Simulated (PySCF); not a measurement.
Precursor series Zr Cl-OH. Gas-phase values, no solvent. One relaxed conformer stands for each flexible species; it need not be the lowest.

The HOMO from two functionals at the same geometries (PBE-D3(BJ)/def2-SVP), both in PySCF: PBE-D3(BJ)/def2-TZVP and TPSSh-D3(BJ)/def2-TZVP. 

```tsv
species	PBE-D3(BJ)/def2-TZVP (eV)
0 of 4 Cl replaced by OH ([Zr(Cl)4])	-8.34
1 of 4 Cl replaced by OH	-7.92
2 of 4 Cl replaced by OH ([Zr(Cl)2(OH)2])	-7.52
3 of 4 Cl replaced by OH ([Zr(Cl)(OH)3])	-7.10
4 of 4 Cl replaced by OH ([Zr(OH)4])	-6.77
```

**Question.** What does TPSSh-D3(BJ)/def2-TZVP give for each?

**Answer.** 
- 0 of 4 Cl replaced by OH ([Zr(Cl)4]): -9.01
- 1 of 4 Cl replaced by OH: -8.58
- 2 of 4 Cl replaced by OH ([Zr(Cl)2(OH)2]): -8.18
- 3 of 4 Cl replaced by OH ([Zr(Cl)(OH)3]): -7.77
- 4 of 4 Cl replaced by OH ([Zr(OH)4]): -7.51
Over these rows, drawn at random from the members with no instability flagged (it was tested for open shells, ions and some series alone), PBE minus TPSSh-D3(BJ): mean +0.68 eV, from +0.66 eV to +0.74 eV.
